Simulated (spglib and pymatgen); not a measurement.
## Tm₂FeSi₂ in C2/m

```cif
data_Fe4Si8Tm8
_chemical_formula_sum 'Tm8 Fe4 Si8'
_space_group_name_H-M_alt 'C2/m'
_space_group_IT_number 12
_space_group_name_Hall '-C 2y'
_cell_length_a 10.26214
_cell_length_b 4.09256
_cell_length_c 9.77735
_cell_angle_alpha 90.000
_cell_angle_beta 119.114
_cell_angle_gamma 90.000
loop_
_space_group_symop_operation_xyz
  'x, y, z'
  '-x, -y, -z'
  '-x, y, -z'
  'x, -y, z'
  'x+1/2, y+1/2, z'
  '-x+1/2, -y+1/2, -z'
  '-x+1/2, y+1/2, -z'
  'x+1/2, -y+1/2, z'
loop_
_atom_site_label
_atom_site_type_symbol
_atom_site_symmetry_multiplicity
_atom_site_Wyckoff_symbol
_atom_site_fract_x
_atom_site_fract_y
_atom_site_fract_z
_atom_site_occupancy
Tm1 Tm 4 i 0.00103 0.00000 0.32934 1
Tm2 Tm 4 i 0.18776 0.00000 0.10863 1
Fe1 Fe 4 i 0.27003 0.00000 0.62362 1
Si1 Si 4 i 0.34655 0.00000 0.43595 1
Si2 Si 4 i 0.49865 0.00000 0.12672 1
```

Do the factor-group analysis of the Γ-point phonons.

Point group 2/m, 10 atoms in the primitive cell, 30 modes. Γ = 10Ag + 5Bg + 5Au + 10Bu. Acoustic: Au + 2Bu. IR active: 4Au + 8Bu. Raman active: 10Ag + 5Bg. Silent: none. (Labels as in phonopy's character tables, standard setting.)

Structure: Materials Project mp-1206971, relaxed with DFT. (spglib and pymatgen; tolerance 0.01 Å.)
